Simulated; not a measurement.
# Mg on Rh(100): change of the work function, part 3 of 4

Wanted: Δφ(θ) for Mg/Rh(100), starting from the bridge site.

Plane-wave DFT, PBE, built-in PAW (the session's first sound run).

So far, work function, upper face (eV): step 2 (the clean slab) 5.08; step 3 (17 atoms, coverage 0.25 ML, cell 2x2) 3.07.

### Step 4. Adsorbate added, k-mesh 6×6×1, coverage 0.5 ML

System of this step: Mg/Rh(100). The cell holds 18 atoms: 16 Rh and 2 Mg. Its edges and angles: a = 5.374 Å, b = 5.374 Å, c = 26.350 Å, α = 90.0°, β = 90.0°, γ = 90.0°. Vacuum lies along c.

Another coverage, to see how the dipoles act on each other as their distance changes.

Contents of input.yaml:

```yaml
crystal:
  lattice:
    - [5.374011537, 0.0, 0.0]
    - [0.0, 5.374011537, 0.0]
    - [0.0, 0.0, 26.3503771819]
  atoms:
    - { symbol: Rh, position: [0.25, 0.25, 0.3415510882] }
    - { symbol: Rh, position: [0.0, 0.0, 0.4136563179] }
    - { symbol: Rh, position: [0.25, 0.25, 0.4871731632] }
    - { symbol: Rh, position: [0.0, 0.0, 0.5578645362] }
    - { symbol: Rh, position: [0.25, 0.75, 0.3415510882] }
    - { symbol: Rh, position: [0.0, 0.5, 0.4136563179] }
    - { symbol: Rh, position: [0.25, 0.75, 0.4871731632] }
    - { symbol: Rh, position: [0.0, 0.5, 0.5578645362] }
    - { symbol: Rh, position: [0.75, 0.25, 0.3415510882] }
    - { symbol: Rh, position: [0.5, 0.0, 0.4136563179] }
    - { symbol: Rh, position: [0.75, 0.25, 0.4871731632] }
    - { symbol: Rh, position: [0.5, 0.0, 0.5578645362] }
    - { symbol: Rh, position: [0.75, 0.75, 0.3415510882] }
    - { symbol: Rh, position: [0.5, 0.5, 0.4136563179] }
    - { symbol: Rh, position: [0.75, 0.75, 0.4871731632] }
    - { symbol: Rh, position: [0.5, 0.5, 0.5578645362] }
    - { symbol: Mg, position: [0.25, 0.0, 0.6584489118] }
    - { symbol: Mg, position: [0.75, 0.5, 0.6584489118] }
kpoints:
  mp_grid: { grid: [6, 6, 1] }
hamiltonian:
  xc: pbe
scf:
  occupations: { method: fermi_dirac, width: 0.1 }
  convergence: { dr2_threshold: 1.0e-08 }
efield:
  axis: 3
  dipole_correction: true
  ramp_position: 0.97
  ramp_width: 0.06
relax:
  f_tol: 0.02
  max_steps: 60
  constraints: [{ sites: [0, 1, 4, 5, 8, 9, 12, 13] }]
output:
  bader: true
  dos: { projected: true, e_range: [-8, 4] }
  write_potential: true
  write_density: true
  volumetric_format: npy
```

Run with:

```sh
$ dft run input.yaml --threads 4 --pin off --max-ram 12288MiB --backend cpu --events-out ev --progress --plain --runs-dir out
```

Numbers of over 12 decimals in the logs are rounded to 6 here.

The program printed:

```text
[...]
Crystal: 18 atoms, lattice volume = 760.999 Å³
Basis set: ecut = 420 eV, 14825 PW (Γ), exchange–correlation on 72×72×360 points (8 copies of the dense FFT grid, shifted against one another)
Bands: 176, of which v1, the nominal top of the filled ones, is band 146 counted from 1 (145 counted from 0)
Symmetry: 8 space group operations
[...]
k-points: 16 of 36
[...]
SCF iter   1: F=—  HF=-106286.235953 eV  |F-HF|=—  |Δ(HF+E_count)|=         —  Δρ=7.49e-3  dr2=3.89e0  ethr=1.77e-3  p=0.217 e·Å  D=5.16e-2 V/Å  ΔV_dip=-1.36 eV  dr2_dipole=4.38e-2  V_vac-E_F(+/−)=3.33/4.69 eV  ⟨swp⟩=7.9  Hψ=11571  notcnv=0  defer=41
[...]
SCF iter  11: F=-106286.153548 eV  HF=-106286.153548 eV  |F-HF|=3.79e-8  |Δ(HF+E_count)|=   4.86e-8  Δρ=4.38e-7  dr2=2.49e-9  ethr=3.42e-12  p=0.225 e·Å  D=5.34e-2 V/Å  ΔV_dip=-1.41 eV  dr2_dipole=9.79e-11  V_vac-E_F(+/−)=3.67/5.08 eV  ⟨swp⟩=9.5  Hψ=18350  notcnv=0
SCF 1 converged in 11 iterations: F = -106286.153548 eV  dr2 = 2.49e-9
[...]
relax step   1: F+E_penalty+E_count = -106286.15354822 eV  Δ(F+E_penalty+E_count) = +0.000e0 eV  max|allowed force component| = 1.179e0 eV/Å  Δτ_max = 0.0000 Å  (11 SCF iters, accepted)
[...]
SCF iter  10: F=-106286.633943 eV  HF=-106286.633943 eV  |F-HF|=4.78e-8  |Δ(HF+E_count)|=   9.50e-8  Δρ=8.22e-7  dr2=8.81e-9  ethr=2.98e-12  p=0.249 e·Å  D=5.93e-2 V/Å  ΔV_dip=-1.56 eV  dr2_dipole=6.58e-11  V_vac-E_F(+/−)=3.52/5.08 eV  ⟨swp⟩=13.1  Hψ=21433  notcnv=0
SCF 2 converged in 10 iterations: F = -106286.633943 eV  dr2 = 8.81e-9
relax step   2: F+E_penalty+E_count = -106286.63394339 eV  Δ(F+E_penalty+E_count) = -4.804e-1 eV  max|allowed force component| = 9.293e-1 eV/Å  Δτ_max = 0.1945 Å  (10 SCF iters, accepted)
[...]
SCF iter  11: F=-106286.892667 eV  HF=-106286.892666 eV  |F-HF|=4.91e-8  |Δ(HF+E_count)|=   1.46e-7  Δρ=5.42e-7  dr2=4.66e-9  ethr=1.00e-12  p=0.286 e·Å  D=6.79e-2 V/Å  ΔV_dip=-1.79 eV  dr2_dipole=2.16e-10  V_vac-E_F(+/−)=3.29/5.08 eV  ⟨swp⟩=14.3  Hψ=20018  notcnv=0
SCF 3 converged in 11 iterations: F = -106286.892667 eV  dr2 = 4.66e-9
relax step   3: F+E_penalty+E_count = -106286.89266652 eV  Δ(F+E_penalty+E_count) = -2.587e-1 eV  max|allowed force component| = 1.920e-1 eV/Å  Δτ_max = 0.1949 Å  (11 SCF iters, accepted)
[...]
relax step   4: F+E_penalty+E_count = -106286.90433739 eV  Δ(F+E_penalty+E_count) = -1.167e-2 eV  max|allowed force component| = 1.436e-1 eV/Å  Δτ_max = 0.1386 Å  (11 SCF iters, accepted)
SCF iter   1: F=—  HF=-106286.926228 eV  |F-HF|=—  |Δ(HF+E_count)|=         —  Δρ=2.20e-3  dr2=3.24e-2  ethr=3.28e-4  p=0.294 e·Å  D=7.00e-2 V/Å  ΔV_dip=-1.84 eV  dr2_dipole=4.62e-3  V_vac-E_F(+/−)=3.23/5.08 eV  ⟨swp⟩=4.0  Hψ=5929  notcnv=0  defer=101
[...]
SCF iter   9: F=-106286.920124 eV  HF=-106286.920124 eV  |F-HF|=2.40e-8  |Δ(HF+E_count)|=   8.65e-8  Δρ=5.82e-7  dr2=9.94e-9  ethr=3.42e-12  p=0.291 e·Å  D=6.93e-2 V/Å  ΔV_dip=-1.83 eV  dr2_dipole=4.28e-9  V_vac-E_F(+/−)=3.25/5.08 eV  ⟨swp⟩=12.1  Hψ=20997  notcnv=0
SCF 5 converged in 9 iterations: F = -106286.920124 eV  dr2 = 9.94e-9
relax step   5: F+E_penalty+E_count = -106286.92012376 eV  Δ(F+E_penalty+E_count) = -1.579e-2 eV  max|allowed force component| = 1.004e-2 eV/Å  Δτ_max = 0.0586 Å  (9 SCF iters, accepted)
[...]
SCF converged after 9 iterations
Free energy (F): -106286.920124 eV
[...]
Internal energy: -106285.935759 eV  (E = F + TS)
E sigma→0 (E₀):  -106286.427942 eV
Entropy (-TS):   -0.984364 eV (-54.687 meV/atom)
Fermi energy:    4.107393 eV
Dipole field:    D = 0.069330 V/Å  (p = 0.291570 e·Å, saw-weighted, corrected)
Work function:   Φ+ = 3.2517 eV   Φ− = 5.0786 eV
[...]
--- Forces (eV/Å), atoms counted from 1 ---
  atom   1  Rh    -0.00000000     0.01517841     0.28975375
  atom   2  Rh    -0.03105078     0.00000000    -0.29529420
  atom   3  Rh     0.00000000    -0.00119133    -0.00593740
  atom   4  Rh    -0.01004271     0.00000000     0.00837330
  atom   5  Rh    -0.00000000    -0.01517841     0.28975375
  atom   6  Rh     0.03105078     0.00000000    -0.29529420
  atom   7  Rh     0.00000000     0.00119133    -0.00593740
  atom   8  Rh     0.01004271     0.00000000     0.00837330
  atom   9  Rh    -0.00000000    -0.01517841     0.28975375
  atom  10  Rh     0.03105078     0.00000000    -0.29529420
  atom  11  Rh     0.00000000     0.00119133    -0.00593740
  atom  12  Rh     0.01004271     0.00000000     0.00837330
  atom  13  Rh    -0.00000000     0.01517841     0.28975375
  atom  14  Rh    -0.03105078     0.00000000    -0.29529420
  atom  15  Rh     0.00000000    -0.00119133    -0.00593740
  atom  16  Rh    -0.01004271     0.00000000     0.00837330
  atom  17  Mg     0.00000000    -0.00000000     0.00618291
  atom  18  Mg    -0.00000000    -0.00000000     0.00618291
  max |Σ_I F_I| component: 5.24e-5 eV/Å
--- Band table (eV; the first three rows and the last of 16) ---
  k-point 0: bands = [... 142 lower, 4.2645, 4.3930, 4.4818, 4.5242, 4.5480, 4.5542, 4.5620, 4.7454, ... 26 higher]
  k-point 1: bands = [... 142 lower, 4.2213, 4.2646, 4.2906, 4.3527, 4.3870, 4.4008, 4.4461, 4.6231, ... 26 higher]
  k-point 2: bands = [... 142 lower, 3.9520, 4.1182, 4.1385, 4.1399, 4.1617, 4.3873, 4.4092, 4.5148, ... 26 higher]
  k-point 15: bands = [... 142 lower, 3.1324, 3.1324, 3.5052, 3.5052, 3.6497, 3.6497, 3.7399, 3.7399, ... 26 higher]
--- Relaxed structure (5 steps of the walk, 5 accepted, 0 SCFs on fresh bases) ---
  F+E_penalty+E_count = -106286.92012376 eV   max|allowed force component| = 1.004e-2 eV/Å
  atoms:
    - { symbol: Rh, position: [0.25, 0.25, 0.341551] }
    - { symbol: Rh, position: [0.0, 0.0, 0.4136563179] }
    - { symbol: Rh, position: [0.25, 0.247558, 0.487611] }
    - { symbol: Rh, position: [-0.00600973, 0, 0.558856] }
    - { symbol: Rh, position: [0.25, 0.75, 0.341551] }
    - { symbol: Rh, position: [0.0, 0.5, 0.4136563179] }
    - { symbol: Rh, position: [0.25, 0.752442, 0.487611] }
    - { symbol: Rh, position: [0.00600973, 0.5, 0.558856] }
    - { symbol: Rh, position: [0.75, 0.25, 0.341551] }
    - { symbol: Rh, position: [0.5, 0.0, 0.4136563179] }
    - { symbol: Rh, position: [0.75, 0.252442, 0.487611] }
    - { symbol: Rh, position: [0.506010, 0.0, 0.558856] }
    - { symbol: Rh, position: [0.75, 0.75, 0.341551] }
    - { symbol: Rh, position: [0.5, 0.5, 0.4136563179] }
    - { symbol: Rh, position: [0.75, 0.747558, 0.487611] }
    - { symbol: Rh, position: [0.493990, 0.5, 0.558856] }
    - { symbol: Mg, position: [0.25, 0, 0.640634] }
    - { symbol: Mg, position: [0.75, 0.5, 0.640634] }
--- Bader charges: 18 sites ---
  site symbol  charge [e]  shift [e]
     0     Rh     -0.0395     0.0001
     1     Rh      0.0368     0.0001
     2     Rh      0.0197     0.0001
     3     Rh     -0.4744     0.0003
     4     Rh     -0.0395     0.0001
     5     Rh      0.0369     0.0001
     6     Rh      0.0197     0.0001
     7     Rh     -0.4744     0.0003
     8     Rh     -0.0395     0.0001
     9     Rh      0.0369     0.0001
    10     Rh      0.0197     0.0001
    11     Rh     -0.4744     0.0003
    12     Rh     -0.0395     0.0001
    13     Rh      0.0369     0.0001
    14     Rh      0.0197     0.0001
    15     Rh     -0.4744     0.0003
    16     Mg      0.9149     0.0007
    17     Mg      0.9149     0.0007
  estimated error of the sums over rays = 4.0e-4 e
```

It took 5.4 min on 4 threads of Arm Neoverse V2, shared host; peak memory 3.8 GiB.

Relaxation path:

```
step  energy less that of the first step (eV)  largest force component (eV/Å)
   1                                   0.0000                          1.1795
   2                                  -0.4804                          0.9293
   3                                  -0.7391                          0.1920
   4                                  -0.7508                          0.1436
   5                                  -0.7666                          0.0100
```

The run keeps the 8 symmetry operations that it works with, so distortions that break them were not tested.

The atoms that moved most (Å):

```
atom      dx      dy      dz  length
Mg18   0.000   0.000  -0.469   0.469
Mg17   0.000   0.000  -0.469   0.469
 Rh4  -0.032   0.000   0.026   0.042
 Rh8   0.032   0.000   0.026   0.042
Rh16  -0.032   0.000   0.026   0.042
Rh12   0.032   0.000   0.026   0.042
Rh11   0.000   0.013   0.012   0.017
Rh15   0.000  -0.013   0.012   0.017
```

The relaxed structure:

```xyz
18
Lattice="5.3740 0.0000 0.0000 0.0000 5.3740 0.0000 0.0000 0.0000 26.3504" Properties=species:S:1:pos:R:3
Rh    1.3435    1.3435    9.0000
Rh    0.0000    0.0000   10.9000
Rh    1.3435    1.3304   12.8487
Rh   -0.0323    0.0000   14.7261
Rh    1.3435    4.0305    9.0000
Rh    0.0000    2.6870   10.9000
Rh    1.3435    4.0436   12.8487
Rh    0.0323    2.6870   14.7261
Rh    4.0305    1.3435    9.0000
Rh    2.6870    0.0000   10.9000
Rh    4.0305    1.3566   12.8487
Rh    2.7193    0.0000   14.7261
Rh    4.0305    4.0305    9.0000
Rh    2.6870    2.6870   10.9000
Rh    4.0305    4.0174   12.8487
Rh    2.6547    2.6870   14.7261
Mg    1.3435    0.0000   16.8809
Mg    4.0305    2.6870   16.8809
```

Numbers from this step:

* energy at zero smearing: -106286.4279 eV
* work function, upper face: 3.252 eV
* work function, lower face: 5.079 eV
* dipole along the normal: 0.2916 e·Å
* step between the vacuum levels: -1.827 eV

The density of states has structure finer than the step of the table below, so its rows give means over 0.25 eV, whole bins alone (the curve runs from -8 to 1.98 eV). Peaks (eV: height): -2.620: 43.6, -2.350: 47.2, -2.230: 44.0, -2.140: 41.8, -1.530: 48.8, 0.540: 42.4, 0.630: 53.8.

The density of states by energy, zero at the Fermi level; means over each step:

energy (eV), density of states (states/eV a cell) and a bar:
```
    -7.50        0.0 
    -7.25        0.2 
    -7.00        1.1 #
    -6.75        1.1 #
    -6.50        1.2 #
    -6.25        1.3 #
    -6.00        1.8 #
    -5.75        5.1 ####
    -5.50       15.8 #############
    -5.25       23.9 ###################
    -5.00       26.8 ######################
    -4.75       22.5 ##################
    -4.50       23.7 ###################
    -4.25       23.5 ###################
    -4.00       26.2 #####################
    -3.75       22.1 ##################
    -3.50       20.4 ################
    -3.25       24.3 ####################
    -3.00       23.6 ###################
    -2.75       27.4 ######################
    -2.50       37.1 ##############################
    -2.25       34.7 ############################
    -2.00       16.5 #############
    -1.75       27.0 ######################
    -1.50       34.3 ############################
    -1.25       26.4 #####################
    -1.00       27.9 #######################
    -0.75       27.5 ######################
    -0.50       26.6 ######################
    -0.25       29.5 ########################
     0.00       31.6 ##########################
     0.25       24.1 ####################
     0.50       31.9 ##########################
     0.75       21.3 #################
     1.00        8.5 #######
     1.25        8.2 #######
     1.50        7.0 ######
     1.75        5.5 ####
```

Projected DOS per atom over height of the atomic layer and energy from the Fermi level. Layers: Rh4 Rh4 Rh4 Rh4 Mg2 from below.

Ten even steps from '_' (0.00 states/eV) to '@' (2.50 states/eV), each cell a mean:
```
..________
........__
--------..
**####++..
@@**++##..
@@++==**__
##++++%%__
@@++++%%..
**----**__
@@####@@..
++**##**__
==++++##::
======++__
****++**__
==##**==__
::%%@@--__
..++**::__
__________
__________
__________
__________
__________
```
Columns: height of the atomic layer (Å) from 9 to 16.9 (not evenly spaced); rows upwards: energy from the Fermi level (eV) from -7.96 to 1.95.

The relaxation took 5 steps and lowered the energy by 0.77 eV; the largest force on the free atoms ends at 0.010 eV/Å.

The covered face has 3.25 eV, -1.83 eV against the clean one; the bare back face has moved by -0.00 eV, a measure of how thin the slab is.

### Step 5. The covered slab, k-mesh 11×11×1, coverage 1 ML

System of this step: Mg/Rh(100). The cell holds 5 atoms: 4 Rh and 1 Mg. Cell: a = 2.687 Å, b = 2.687 Å, c = 26.350 Å, α = 90.0°, β = 90.0°, γ = 90.0°. Vacuum lies along c.

Another coverage, to see how the dipoles act on each other as their distance changes.

input.yaml, the sections that differ from step 4:

```yaml
crystal:
  lattice:
    - [2.6870057685, 0.0, 0.0]
    - [0.0, 2.6870057685, 0.0]
    - [0.0, 0.0, 26.3503771819]
  atoms:
    - { symbol: Rh, position: [0.5, 0.5, 0.3415510882] }
    - { symbol: Rh, position: [0.0, 0.0, 0.4136563179] }
    - { symbol: Rh, position: [0.5, 0.5, 0.4871731632] }
    - { symbol: Rh, position: [0.0, 0.0, 0.5578645362] }
    - { symbol: Mg, position: [0.5, 0.0, 0.6584489118] }
kpoints:
  mp_grid: { grid: [11, 11, 1] }
relax:
  f_tol: 0.02
  max_steps: 60
  constraints: [{ sites: [0, 1] }]
output:
  bader: true
  write_potential: true
  write_density: true
  volumetric_format: npy
# hamiltonian, scf, efield: as in step 4
```

The program printed:

```text
[...]
Crystal: 5 atoms, lattice volume = 190.250 Å³
Basis set: ecut = 420 eV, 3773 PW (Γ), exchange–correlation on 36×36×360 points (8 copies of the dense FFT grid, shifted against one another)
Bands: 47, of which v1, the nominal top of the filled ones, is band 39 counted from 1 (38 counted from 0)
Symmetry: 4 space group operations
[...]
- { symbol: Rh, position: [0.5, 0.5, 0.487366] }
    - { symbol: Rh, position: [0.0, 0.0, 0.559108] }
    - { symbol: Mg, position: [0.5, 0.0, 0.646109] }
--- Bader charges: 5 sites ---
  site symbol  charge [e]  shift [e]
     0     Rh     -0.0405     0.0001
     1     Rh      0.0392     0.0001
     2     Rh      0.0104     0.0000
     3     Rh     -0.7664     0.0002
     4     Mg      0.7572     0.0067
  estimated error of the sums over rays = 2.8e-4 e
[key lines of the parts left out:]
SCF converged after 9 iterations
Free energy (F): -27533.674713 eV
Fermi energy:    4.386044 eV
Dipole field:    D = 0.037717 V/Å  (p = 0.039655 e·Å, saw-weighted, corrected)
Work function:   Φ+ = 4.0804 eV   Φ− = 5.0742 eV
```

Elapsed: 41 s, on 4 threads; peak memory 0.6 GiB; 2.7 min of CPU time.

Step by step:

```
step  energy less that of the first step (eV)  largest force component (eV/Å)
   1                                   0.0000                          0.8229
   2                                  -0.1478                          0.2143
   3                                  -0.1633                          0.0722
   4                                  -0.1647                          0.0053
```

The run keeps the 4 symmetry operations that it works with, so distortions that break them were not tested.

The atoms that moved most (Å):

```
atom     dx     dy      dz  length
 Mg5  0.000  0.000  -0.325   0.325
 Rh4  0.000  0.000   0.033   0.033
 Rh3  0.000  0.000   0.005   0.005
```

Final coordinates:

```xyz
5
Lattice="2.6870 0.0000 0.0000 0.0000 2.6870 0.0000 0.0000 0.0000 26.3504" Properties=species:S:1:pos:R:3
Rh    1.3435    1.3435    9.0000
Rh    0.0000    0.0000   10.9000
Rh    1.3435    1.3435   12.8423
Rh    0.0000    0.0000   14.7327
Mg    1.3435    0.0000   17.0252
```

The relaxation took 4 steps and lowered the energy by 0.16 eV; the largest force on the free atoms ends at 0.0053 eV/Å.

The covered face has 4.08 eV, -1.00 eV against the clean one; the bare back face has moved by -0.01 eV, a measure of how thin the slab is.

### Step 6. Work function against coverage

This step: plane-wave DFT, PBE, built-in PAW; work function against coverage.

The runs are now put side by side.

This step gave:

| Quantity | Value |
| --- | --- |
| work function of the clean face | 5.081 eV |
| largest change of the work function | -2.011 eV |

Table of work function of the covered face by coverage:

```
coverage (adsorbates/nm²)  work function of the covered face (eV)
                     0.00                                    5.08
                     3.46                                    3.07
                     6.93                                    3.25
                    13.85                                    4.08
```

The dipole per adsorbate comes from the change of the cell's dipole. Coverage, by row:

```
coverage (1/nm²)  coverage (ML)  work function (eV)  change (eV)  dipole per adsorbate, positive end outwards (debye)  mean height of the added atoms over the highest substrate atom (Å)
           3.463           0.25               3.071       -2.011                                                1.558                                                               2.042
           6.925            0.5               3.252        -1.83                                                0.701                                                               2.155
           13.85              1                4.08       -1.001                                                0.191                                                               2.293
```

(Continued in part 4 of 4.)

[Logs are printed without paths, hosts, clocks, repeated set-up lines and the standing remarks that a program may print on its own settings, such as how far it seeks lower states.]

[Hosts, paths, dates, database ids (printed as entryN), source tags and the programs' standing remarks are cut or masked in the printed files.]

[Maps of the electrostatic potential energy from the program leave out the sawtooth potential of an applied field or a dipole correction, so their vacuum need not be flat; planar profiles and work functions include it.]

[The density of states shown here was stored with 400 of the rows of the run's finer table, so its peaks can read low, often by over a quarter, or be missed, and its means over a window can be off by a tenth or more.]
